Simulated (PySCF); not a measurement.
Gas-phase reaction: 2 SiCl2 + SiH4 ⇌ SiHCl + H3SiSiCl3

Computed with PySCF and rigid-rotor harmonic-oscillator thermochemistry at 1 bar. † marks an energy on the PBE0/def2-TZVP geometry and frequencies; other levels use their own. MP2 freezes the core. 6-31G* has spherical d functions here. All species are closed-shell singlets. B3LYP is the form with VWN-RPA correlation. SiHCl, H3SiSiCl3: computed as isolated molecules; such fragments, hydroxides, amides, oligomers or adducts are transient or little studied in the gas. MP2 isn't extrapolated to the basis-set limit.

PBE0/def2-TZVP gives ΔH°(298 K) = -92 kJ.

Problem. What do ωB97X-V/def2-TZVP†, MP2/def2-TZVPP†, B3LYP/6-31G* give?

Solution. ωB97X-V/def2-TZVP†: -105 kJ; MP2/def2-TZVPP†: -99 kJ; B3LYP/6-31G*: -59 kJ. For scale, ΔH°(298 K) is -92 kJ at this level, -77 kJ at ωB97M-V/def2-TZVP†, and runs from -105 to -35 kJ over the 19 levels computed († marks an energy on the PBE0/def2-TZVP geometry).
